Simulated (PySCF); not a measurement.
Gas-phase reaction: 2 BBr3 + Cl2 = 3 Br2 + 2 BCl

Computed with PySCF and rigid-rotor harmonic-oscillator thermochemistry at 1 bar. † marks an energy on the PBE0/def2-TZVP geometry and frequencies; other levels use their own. MP2 freezes the core. 6-31G* has spherical d functions here. All species are closed-shell singlets. B3LYP is the form with VWN-RPA correlation. Br: all electrons, no relativistic terms. MP2 isn't extrapolated to the basis-set limit; its ΔH°(298 K) is 977.8 kJ in def2-SVP and 974.8 kJ in def2-TZVPP. The harmonic model lacks anharmonicity and excited electronic states, which grow with temperature; levels with a mode under 35 cm⁻¹ are left out.

```tsv
level	ΔE electronic, kJ	ΔH°(298 K), kJ	ΔS°(298 K), J/K	ΔG°(600 K), kJ
B3LYP/6-31G*	869	856	291	682
BLYP/def2-TZVP†	813	800	290	626
HF/6-31G*	842	829	293	653
M06-2X/def2-TZVP†	897	884	290	710
MP2/def2-SVP†	990	978	290	804
PBE/def2-SVP	942	929	290	756
PBE/def2-TZVP†	903	890	290	716
PBE0/def2-SVP†	967	954	290	781
LDA/def2-TZVP†	1019	1006	290	832
ωB97X-V/def2-TZVP†	912	899	290	725
```
ΔH° is lowest at BLYP/def2-TZVP† and highest at LDA/def2-TZVP†. No reference value is set beside these.
